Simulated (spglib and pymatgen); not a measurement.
## CsGaCuF$_{6}$: a form to analyse

The cell below is in an arbitrary setting: basis, origin, orientation and order of atoms are not standard.

```cif
data_Cs2Cu2F12Ga2
_chemical_formula_sum 'Cs2 Cu2 F12 Ga2'
_space_group_name_H-M_alt 'P 1'
_space_group_IT_number 1
_cell_length_a 7.40979
_cell_length_b 12.69012
_cell_length_c 7.42479
_cell_angle_alpha 72.990
_cell_angle_beta 120.067
_cell_angle_gamma 55.044
loop_
_space_group_symop_operation_xyz
  'x, y, z'
loop_
_atom_site_label
_atom_site_type_symbol
_atom_site_fract_x
_atom_site_fract_y
_atom_site_fract_z
_atom_site_occupancy
Cs1 Cs 0.25733 0.39129 0.13949 1
Cs2 Cs 0.99221 0.14633 0.12941 1
Cu1 Cu 0.62477 0.76881 0.13445 1
Cu2 Cu 0.12477 0.26881 0.63445 1
F1 F 0.08078 0.45014 0.52179 1
F2 F 0.95333 0.70079 0.13171 1
F3 F 0.29621 0.83683 0.73513 1
F4 F 0.93589 0.83177 0.75853 1
F5 F 0.57783 0.07629 0.15827 1
F6 F 0.57783 0.07629 0.75621 1
F7 F 0.16876 0.08748 0.74711 1
F8 F 0.31365 0.70585 0.51037 1
F9 F 0.67171 0.46133 0.51269 1
F10 F 0.95333 0.70079 0.53377 1
F11 F 0.29621 0.83683 0.13719 1
F12 F 0.67171 0.46133 0.11063 1
Ga1 Ga 0.12477 0.76881 0.13445 1
Ga2 Ga 0.12477 0.76881 0.63445 1
```

### Question
Determine the space group and list the independent atoms.

### Answer
Orthorhombic, point group mmm, Pearson symbol oI36; the primitive cell holds 18 atoms. Sites, in one of the equivalent choices of origin:

Space group Imma (No. 74); a = 7.2847 Å, b = 7.4248 Å, c = 10.5558 Å, α = 90.00°, β = 90.00°, γ = 90.00°

| atom | site | symmetry | x | y | z |
|---|---|---|---|---|---|
| Cs | 4e | mm2 | 0.0000 | 0.2500 | 0.6225 |
| Ga | 4a | 2/m.. | 0.0000 | 0.0000 | 0.0000 |
| Cu | 4c | .2/m. | 0.2500 | 0.2500 | 0.2500 |
| F | 4e | mm2 | 0.0000 | 0.7500 | 0.0630 |
| F | 4e | mm2 | 0.0000 | 0.2500 | 0.3187 |
| F | 16j | 1 | 0.1878 | 0.0490 | 0.1197 |

Coordinates from mp-1225926 of the Materials Project (computed, not measured). By spglib and pymatgen, symprec 0.01 Å.
